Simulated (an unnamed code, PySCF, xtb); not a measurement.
Reaction (SMILES): C=CCN(C)[SiH3] + 2 C (CH4) + 2 N (NH3) -> C=C (C2H4) [ethene] + CC (C2H6) [ethane] + 2 CN (CH5N) [methanamine] + N[SiH3]
Each molecule is optimised on its own at B3LYP-D3(BJ)/def2-TZVP (unnamed code), one conformer each, not searched for the lowest. Frequencies are from the unnamed code or PySCF.

Quantity: bond separation energy (enthalpy at 298 K, with B3LYP-D3(BJ) rigid-rotor harmonic-oscillator terms), in kcal/mol. Correlated levels leave the core frozen unless marked. Spin-orbit coupling is left out. Non-relativistic unless marked X2C. CBS(X,Y): correlation extrapolated as X^-3; Hartree-Fock from the larger set. The bracket is a focal-point correction in the basis named.

```json
[
 {"level": "GFN1-xTB", "program": "xtb", "bond separation energy (kcal/mol)": "8.2"},
 {"level": "GFN2-xTB", "program": "xtb", "bond separation energy (kcal/mol)": "15.2"},
 {"level": "HF/cc-pV(D+d)Z", "program": "unnamed code", "bond separation energy (kcal/mol)": "6.8"},
 {"level": "HF/cc-pV(T+d)Z", "program": "unnamed code", "bond separation energy (kcal/mol)": "6.7"},
 {"level": "RI-HF/cc-pV(Q+d)Z", "program": "unnamed code", "bond separation energy (kcal/mol)": "6.5"},
 {"level": "B3LYP-D4/def2-TZVPD", "program": "unnamed code + dftd4", "bond separation energy (kcal/mol)": "14.6"},
 {"level": "PBE0/6-31G*", "program": "unnamed code", "bond separation energy (kcal/mol)": "11.0"},
 {"level": "PBE0/def2-TZVP", "program": "unnamed code", "bond separation energy (kcal/mol)": "11.3"},
 {"level": "BHLYP-D4/def2-TZVPD", "program": "unnamed code + dftd4", "bond separation energy (kcal/mol)": "13.5"},
 {"level": "BHLYP/def2-TZVPD", "program": "unnamed code", "bond separation energy (kcal/mol)": "9.5"},
 {"level": "r2SCAN0-D4/def2-TZVPD", "program": "unnamed code + dftd4", "bond separation energy (kcal/mol)": "14.2"},
 {"level": "r2SCAN0/def2-TZVPD", "program": "unnamed code", "bond separation energy (kcal/mol)": "13.0"},
 {"level": "HSE06-D3(BJ)/def2-TZVPD", "program": "unnamed code + dftd3", "bond separation energy (kcal/mol)": "13.9"},
 {"level": "LC-wPBE/def2-TZVPD", "program": "unnamed code", "bond separation energy (kcal/mol)": "11.0"},
 {"level": "wB97M-V/def2-TZVPD", "program": "unnamed code", "bond separation energy (kcal/mol)": "13.9"},
 {"level": "B2GP-PLYP-D3(BJ)/def2-TZVPD", "program": "unnamed code + dftd3", "bond separation energy (kcal/mol)": "15.1"},
 {"level": "CCSD(T)/6-31G", "program": "unnamed code", "bond separation energy (kcal/mol)": "11.5"},
 {"level": "CCSD(T)/aug-cc-pV(T+d)Z", "program": "unnamed code", "bond separation energy (kcal/mol)": "15.5"},
 {"level": "CCSD(T)/cc-pV(T+d)Z", "program": "unnamed code", "bond separation energy (kcal/mol)": "14.6"},
 {"level": "X2C-CCSD(T)/cc-pVTZ-DK", "program": "unnamed code", "bond separation energy (kcal/mol)": "14.6"},
 {"level": "RI-MP2/CBS(cc-pV(T+d)Z,cc-pV(Q+d)Z)+[CCSD(T)-MP2]/cc-pV(T+d)Z", "program": "unnamed code", "bond separation energy (kcal/mol)": "14.5"}
]
```
